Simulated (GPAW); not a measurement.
GPAW 25.7.0, DFT, PBE, plane waves, PAW datasets of gpaw-data 1.0.1: ZnS, atoms displaced (from the phase in space group 216, mp-10695), 2 atoms. Basis and mesh were picked for this test and aren't claimed converged.

```json
{
  "cell": "3.81, 3.81, 3.81 Å; 60, 60, 60°",
  "distance_to_the_nearest_atom": "2.30 to 2.30 Å",
  "task": "scf",
  "mode.name": "pw",
  "mode.ecut": "500 eV",
  "xc": "PBE",
  "k mesh": "6×6×6",
  "kpts.gamma": "true",
  "occupations.name": "fermi-dirac",
  "occupations.width": "0.02 eV",
  "convergence.density (electrons an electron)": "1e-05",
  "maxiter": "150",
  "parallel.kpt": "2",
  "parallel.band": "1",
  "parallel.domain": "1",
  "parallel.sl_auto": "false",
  "parallel.augment_grids": "true",
  "mixer.backend": "pulay (default)",
  "mixer.method": "separate (default)",
  "mixer.beta": "0.05 (default)",
  "mixer.nmaxold": "5 (default)",
  "mixer.weight": "50 (default)",
  "convergence.eigenstates (eV² an electron)": "4e-08 (default)",
  "convergence.energy (eV an electron)": "0.0005 (default)",
  "k-points after symmetry": "112",
  "bands": "13",
  "electrons": "18",
  "plane_waves": "1018",
  "coarse_grid": "20*20*20",
  "symmetry_operations": "1"
}
```

Settings of this run: eigensolver.name = rmm-diis, eigensolver.niter = 1; 2 ranks.

```
iteration  energy (eV)  log10 change of eigenstates  log10 change of density
---------  -----------  ---------------------------  -----------------------
2            -6.521435                        +0.94                    -1.17
3            -6.472214                        +0.97                    -1.22
4            -6.566171                        +1.01                    -1.51
5            -6.391447                        +1.86                    -1.71
6            -5.906966                        +1.83                    -1.68
7            -5.382496                        +2.19                    -2.11
8            -3.935127                        +2.27                    -1.75
9            -1.920170                        +2.49                    -1.76
10           -0.660239                        +2.48                    -1.75
11            1.910919                        +2.65                    -1.66
12            3.603949                        +2.65                    -1.54
13            4.563303                        +2.62                    -1.46
14            5.375191                        +2.60                    -1.41
15            5.829730                        +2.58                    -1.42
…                    …                            …                        …
76            7.008220                        +2.51                    -2.23
77            7.119751                        +2.52                    -2.19
78            7.231057                        +2.53                    -2.13
79            7.356337                        +2.53                    -2.12
80            7.474683                        +2.54                    -2.12
81            7.594476                        +2.54                    -2.06
82            7.687275                        +2.54                    -2.09
83            7.777255                        +2.55                    -2.08
…                    …                            …                        …
143           5.828488                        +2.40                    -2.34
144           5.813342                        +2.40                    -2.34
145           5.830443                        +2.42                    -2.35
146           5.885283                        +2.43                    -2.38
147           5.900636                        +2.45                    -2.44
148           5.887582                        +2.40                    -2.49
149           5.882736                        +2.40                    -2.54
150           5.880663                        +2.41                    -2.56
```

It was not converged within maxiter = 150.

Problem. What should be changed so that self-consistency is reached?

Solution. This is not unique; one that fits is eigensolver.niter = 5 (24 SCF iterations), all else kept. The other changes of this size gave: eigensolver.name = dav (32); eigensolver.niter = 3 (default) (132). With more settings changed, the fewest of all runs of this system: eigensolver.name = dav, eigensolver.niter = 4 (18). Counts are of single runs.
